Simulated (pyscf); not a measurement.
HN=Ta(NH₂)(NH₂)–NH₂ + H₂O → HN=Ta(NH₂)(NH₂)–OH + NH₃, a four-centre exchange (singlet surface; N–Ta, H–O broken, O–Ta, H–N formed). Optimised with ωB97X-D3(BJ)/def2-SVP in PySCF. Energies in kcal/mol from the separated reactants.

GFN2-xTB: tblite. 

Task: In single points GFN2-xTB puts the saddle at -3.3 kcal/mol and the reaction energy at -18.0 kcal/mol. Should these be trusted to within a few kcal/mol? Compare with ωB97M-D3(BJ)/def2-TZVP.

Result: ωB97M-D3(BJ)/def2-TZVP gives ΔE‡ = -4.6 kcal/mol and ΔE = -15.2 kcal/mol. GFN2-xTB lies 1.3 kcal/mol over it in the barrier and 2.9 kcal/mol under it in the reaction energy, so on this step it holds to within 3.0 kcal/mol. ωB97M-D3(BJ)/def2-TZVP has limits of its own. On the reactant side the descent ends in an adduct with a O–Ta contact, 10.7 kcal/mol under the separated species and 4.4 kcal/mol under the saddle at ωB97X-D3(BJ)/def2-TZVP. On the product side the descent ends in an adduct with a N–Ta contact (not fully relaxed), 13.9 kcal/mol under the separated species and 22.1 kcal/mol under the saddle at ωB97X-D3(BJ)/def2-TZVP. At ωB97M-D3(BJ) the saddle lies under the separated reactants, which points to a path from their complex (located at ωB97X-D3(BJ) alone). What is counted as formed (O–Ta) is already present as a longer contact in the reactant adduct; forming that adduct is a step of its own. What is counted as broken (N–Ta) persists as a longer contact in the product adduct; parting that adduct is a step of its own. HN=Ta(NH₂)(NH₂)–OH lies 12.7 kcal/mol over its isomer H₂N–Ta(NH₂)(NH₂)=O (electronic energy, ωB97M-D3(BJ)/def2-TZVP). This is the saddle that the search found; another between the same sides may lie lower. In the def2 sets elements past Kr carry core potentials, without spin-orbit coupling.
